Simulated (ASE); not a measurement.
Be2C (antifluorite type), cell Be64C32, started from the crystal [in the run: it stayed crystalline; mean temperature 312 K (target 300 K)]; MD at a mean temperature of 312 K and a mean pressure of 0.2 GPa, 1.3 ps sampled (in preparation the cell's shape was held).

Nuclei are classical, so zero-point motion is missing.

Task: Give the first peak of g(Be-C); Be-C-Be angle; C-Be-C angle at the level the machine-learned potential CHGNet 0.3.0 in ASE.

Result: 
* **first peak of g(Be-C)**: 1.84 Å, height 7.0
* **Be-C-Be angle**: mean 102°, spread 34°, most frequent near 70°
* **C-Be-C angle**: mean 109°, spread 6°, most frequent near 110°
